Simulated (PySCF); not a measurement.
Gas-phase reaction: 2 SiF(OH)₃ + c-Si₃H₆ ⇌ H₃SiOH + 3 H₂SiO + SiF₂(OH)₂

Computed with PySCF (xtb for GFN2) and rigid-rotor harmonic-oscillator thermochemistry at 1 bar. † marks an energy on the PBE0/def2-TZVP geometry and frequencies; other levels use their own. 6-31G* has spherical d functions here. All species are closed-shell singlets. B3LYP is the form with VWN-RPA correlation. SiF(OH)₃, c-Si₃H₆, H₃SiOH, H₂SiO, SiF₂(OH)₂: computed as isolated molecules; such fragments, hydroxides, amides, oligomers or adducts are transient or little studied in the gas. Warning, point group unlike the PBE0 one: SiF(OH)₃ (B3LYP/6-31G*, PBE/def2-SVP).

B3LYP/6-31G* gives ΔH°(298 K) = 433 kJ.

### Question
What do PBE/def2-SVP, M06-2X/def2-TZVP†, GFN2-xTB give?

### Answer
PBE/def2-SVP: 510 kJ; M06-2X/def2-TZVP†: 529 kJ; GFN2-xTB: -336 kJ. For scale, ΔH°(298 K) is 433 kJ at this level, 493 kJ at ωB97M-V/def2-TZVP†, and runs from -336 to 596 kJ over the 20 levels computed († marks an energy on the PBE0/def2-TZVP geometry).
